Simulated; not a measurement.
Isomers of C3H6OSi, B3LYP-D3(BJ)/def2-TZVP minima from an xTB search, which can miss the lowest.
Isomer 1, SMILES C1=CO[SiH2]C1 (charge 0, multiplicity 1):
```json
[
 {"atom": "C", "x (Å)": "1.0461", "y (Å)": "-0.6604", "z (Å)": "-0.0766"},
 {"atom": "C", "x (Å)": "1.3132", "y (Å)": "0.6188", "z (Å)": "-0.3351"},
 {"atom": "O", "x (Å)": "0.2886", "y (Å)": "1.5394", "z (Å)": "-0.3051"},
 {"atom": "Si", "x (Å)": "-1.1518", "y (Å)": "0.7467", "z (Å)": "0.0810"},
 {"atom": "C", "x (Å)": "-0.4031", "y (Å)": "-0.9834", "z (Å)": "0.2338"},
 {"atom": "H", "x (Å)": "1.8185", "y (Å)": "-1.4165", "z (Å)": "-0.0887"},
 {"atom": "H", "x (Å)": "2.2793", "y (Å)": "1.0401", "z (Å)": "-0.5757"},
 {"atom": "H", "x (Å)": "-1.7143", "y (Å)": "1.3093", "z (Å)": "1.3282"},
 {"atom": "H", "x (Å)": "-2.1296", "y (Å)": "0.9226", "z (Å)": "-1.0151"},
 {"atom": "H", "x (Å)": "-0.5221", "y (Å)": "-1.4174", "z (Å)": "1.2299"},
 {"atom": "H", "x (Å)": "-0.8248", "y (Å)": "-1.6992", "z (Å)": "-0.4765"}
]
```
Isomer 2, SMILES CC#C[SiH2]O (charge 0, multiplicity 1):
```tsv
atom	x (Å)	y (Å)	z (Å)
C	2.4168	0.3182	-0.3296
C	1.0252	0.0100	-0.0542
C	-0.1324	-0.2502	0.1801
Si	-1.8773	-0.6410	0.5161
O	-2.7143	0.6892	1.0192
H	3.0783	-0.2702	0.3098
H	2.6237	1.3748	-0.1463
H	2.6675	0.0995	-1.3697
H	-1.9847	-1.6145	1.6178
H	-2.4597	-1.2063	-0.7230
H	-2.6431	1.4905	0.4946
```

Frozen-core correlation. MP2 and its Hartree–Fock in cc-pV(Q+d)Z are density fitted.

Programs: an electronic-structure code (Gaussian orbitals). Values without a source in brackets are computed.

The energy of isomer 2 above isomer 1 is E(isomer 2) − E(isomer 1). Total energies (hartree):

```tsv
level	isomer 2	isomer 1
HF/cc-pV(T+d)Z	-480.9903236	-480.9954721
MP2/cc-pV(T+d)Z	-481.8268056	-481.8352100
HF/cc-pV(Q+d)Z	-481.0081937	-481.0128158
MP2/cc-pV(Q+d)Z	-481.9028302	-481.9105399
CCSD(T)/cc-pV(T+d)Z	-481.8978801	-481.9100129
```

Problem. Work out the energy of isomer 2 above isomer 1 at the basis-set limit: extrapolate the MP2 correlation part as X⁻³, take Hartree–Fock from the larger set, and add the CCSD(T) − MP2 difference of cc-pV(T+d)Z.

Solution. 
1. Differences (1 hartree = 627.509 kcal/mol): HF/cc-pV(T+d)Z 3.231; MP2/cc-pV(T+d)Z 5.274; HF/cc-pV(Q+d)Z 2.900; MP2/cc-pV(Q+d)Z 4.838; CCSD(T)/cc-pV(T+d)Z 7.613.
2. Correlation parts, MP2 less HF: 2.043 in cc-pV(T+d)Z (X = 3), 1.937 in cc-pV(Q+d)Z (X = 4).
3. Limit (4³·(1.937) − 3³·(2.043))/(4³ − 3³) = 1.860; with HF/cc-pV(Q+d)Z it gives 4.761.
4. CCSD(T) less MP2 in cc-pV(T+d)Z: 2.340.
Result: 7.10 kcal/mol, against 5.27 at MP2/cc-pV(T+d)Z. It is an estimate of this method's limit, not of the exact value.

The program is a quantum-chemistry and plane-wave code.
